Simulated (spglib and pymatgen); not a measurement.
TaBeB structure problem

Space group P-6m2 (No. 187); a = b = 3.250 Å, c = 3.246 Å, α = β = 90.00°, γ = 120.00°

```
atom  site  symmetry       x       y       z
----  ----  --------  ------  ------  ------
Ta      1a      -6m2  0.0000  0.0000  0.0000
Be      1d      -6m2  0.3333  0.6667  0.5000
B       1f      -6m2  0.6667  0.3333  0.5000
```

Question: List the spots of the zero-order Laue zone for the beam along [112].

Answer: one of each Friedel pair, out to 0.99 1/Å (kinematic intensities, thin crystal, no double diffraction; above 0.5 % of the strongest):

```
hkl      g (1/Å)  d (Å)  I (%)
-------  -------  -----  -----
1 -1 0     0.355  2.814    100
1 1 -1     0.688  1.453     28
2 -2 0     0.711  1.407     37
2 0 -1     0.775  1.291     51
0 2 -1     0.775  1.291     51
3 -1 -1    0.989  1.011     29
1 -3 1     0.989  1.011     29
```

The structure is the DFT-relaxed one (GGA, GGA+U or r2SCAN) of Materials Project entry mp-1217960. Worked out with spglib and pymatgen to 0.01 Å.
